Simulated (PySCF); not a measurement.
Gas-phase reaction: Si₂O₂ + 2 H₃SiOH = 4 H₂SiO

Method: PySCF energies plus ideal-gas RRHO corrections (1 bar). † marks an energy on the PBE0/def2-TZVP geometry and frequencies; other levels use their own. CCSD(T) freezes the core. All species are closed-shell singlets. B3LYP is the form with VWN-RPA correlation. Si₂O₂, H₃SiOH, H₂SiO: computed as isolated molecules; such fragments, hydroxides, amides, oligomers or adducts are transient or little studied in the gas. CCSD(T) isn't extrapolated to the basis-set limit; its ΔH°(298 K) is 570.8 kJ in def2-SVP and 584.6 kJ in def2-TZVPP. The harmonic model lacks anharmonicity and excited electronic states, which grow with temperature; levels with a mode under 35 cm⁻¹ are left out. Internal rotation in H₃SiOH is treated as a harmonic vibration of one conformer, which makes the entropy rough. Warning, large T1 diagnostic: H₂SiO (CCSD(T)/def2-SVP†).

ΔH° and ΔS° at 298 K: B3LYP/def2-TZVP† 544 kJ, 154 J/K; BLYP/def2-TZVP† 478 kJ, 154 J/K; CCSD(T)/def2-SVP† 571 kJ, 154 J/K; HF/def2-TZVP† 654 kJ, 154 J/K; PBE/def2-SVP 542 kJ, 154 J/K.

**Question.** With the heat capacities included, give log10 K (1 bar) at 600, 800, 1600, 2000, 2500 K from B3LYP/def2-TZVP†, BLYP/def2-TZVP†, CCSD(T)/def2-SVP†, HF/def2-TZVP†, PBE/def2-SVP.

**Answer.** 
| T (K) | B3LYP/def2-TZVP† | BLYP/def2-TZVP† | CCSD(T)/def2-SVP† | HF/def2-TZVP† | PBE/def2-SVP |
|---|---|---|---|---|---|
| 600 | -39.4 | -33.7 | -41.7 | -49.0 | -39.2 |
| 800 | -27.7 | -23.4 | -29.4 | -34.8 | -27.5 |
| 1600 | -10.2 | -8.0 | -11.0 | -13.8 | -10.1 |
| 2000 | -6.7 | -5.0 | -7.4 | -9.6 | -6.7 |
| 2500 | -4.0 | -2.6 | -4.6 | -6.3 | -4.0 |
